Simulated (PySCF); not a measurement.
Gas-phase reaction: Si2O2 + C3O2 ⇌ Si2C + 2 CO2

Method: PySCF energies plus ideal-gas RRHO corrections (1 bar). † marks an energy on the PBE0/def2-TZVP geometry and frequencies; other levels use their own. MP2 freezes the core. All species are closed-shell singlets. B3LYP is the form with VWN-RPA correlation. Si2O2: computed as isolated molecules; such fragments, hydroxides, amides, oligomers or adducts are transient or little studied in the gas. MP2 isn't extrapolated to the basis-set limit.

```
level               ΔH°(298 K), kJ
------------------  --------------
B3LYP/def2-TZVP†        (withheld)
BLYP/def2-TZVP†                272
HF/def2-TZVP†                  243
M06-2X/def2-TZVP†       (withheld)
MP2/def2-SVP†                  191
MP2/def2-TZVPP†         (withheld)
PBE0/def2-QZVP†                289
PBE0/def2-SVP†                 233
PBE0/def2-TZVP          (withheld)
LDA/def2-TZVP†                 345
ωB97X-V/def2-TZVP†             293
```

**Question.** What belongs in the gaps?

**Answer.** 
- B3LYP/def2-TZVP†, ΔH°(298 K), kJ: 285
- M06-2X/def2-TZVP†, ΔH°(298 K), kJ: 306
- MP2/def2-TZVPP†, ΔH°(298 K), kJ: 277
- PBE0/def2-TZVP, ΔH°(298 K), kJ: 284
